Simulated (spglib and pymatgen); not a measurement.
## Li2Fe3SbO8: a form to analyse

Space group P6₃mc (No. 186); a = b = 6.0064 Å, c = 9.7789 Å, α = β = 90.00°, γ = 120.00°

```csv
atom,site,symmetry,x,y,z
Li,2b,3m.,0.6667,0.3333,0.4028
Li,2a,3m.,0.0000,0.0000,0.4886
Fe,6c,.m.,0.1702,0.3405,0.2132
Sb,2b,3m.,0.3333,0.6667,0.4862
O,6c,.m.,0.3355,0.1677,0.0953
O,6c,.m.,0.0366,0.5183,0.3471
O,2b,3m.,0.3333,0.6667,0.1070
O,2a,3m.,0.0000,0.0000,0.3024
```

Problem. List the spots of the zero-order Laue zone for the beam along [100].

Solution. one of each Friedel pair, out to 0.49 1/Å (kinematic intensities, thin crystal, no double diffraction; above 0.5 % of the strongest):

```json
[
 {"hkl": "010", "g (1/Å)": "0.192", "d (Å)": "5.202", "I (%)": "1.1"},
 {"hkl": "002", "g (1/Å)": "0.205", "d (Å)": "4.889", "I (%)": "27"},
 {"hkl": "011", "g (1/Å)": "0.218", "d (Å)": "4.592", "I (%)": "41"},
 {"hkl": "0 1 -1", "g (1/Å)": "0.218", "d (Å)": "4.592", "I (%)": "41"},
 {"hkl": "012", "g (1/Å)": "0.281", "d (Å)": "3.563", "I (%)": "22"},
 {"hkl": "0 1 -2", "g (1/Å)": "0.281", "d (Å)": "3.563", "I (%)": "22"},
 {"hkl": "013", "g (1/Å)": "0.362", "d (Å)": "2.762", "I (%)": "40"},
 {"hkl": "0 1 -3", "g (1/Å)": "0.362", "d (Å)": "2.762", "I (%)": "40"},
 {"hkl": "020", "g (1/Å)": "0.384", "d (Å)": "2.601", "I (%)": "21"},
 {"hkl": "021", "g (1/Å)": "0.398", "d (Å)": "2.513", "I (%)": "30"},
 {"hkl": "0 2 -1", "g (1/Å)": "0.398", "d (Å)": "2.513", "I (%)": "30"},
 {"hkl": "004", "g (1/Å)": "0.409", "d (Å)": "2.445", "I (%)": "24"},
 {"hkl": "022", "g (1/Å)": "0.436", "d (Å)": "2.296", "I (%)": "49"},
 {"hkl": "0 2 -2", "g (1/Å)": "0.436", "d (Å)": "2.296", "I (%)": "49"},
 {"hkl": "023", "g (1/Å)": "0.492", "d (Å)": "2.033", "I (%)": "77"},
 {"hkl": "0 2 -3", "g (1/Å)": "0.492", "d (Å)": "2.033", "I (%)": "77"}
]
```

Coordinates from mp-771712 of the Materials Project (computed, not measured). Analysis: spglib and pymatgen, 0.01 Å.
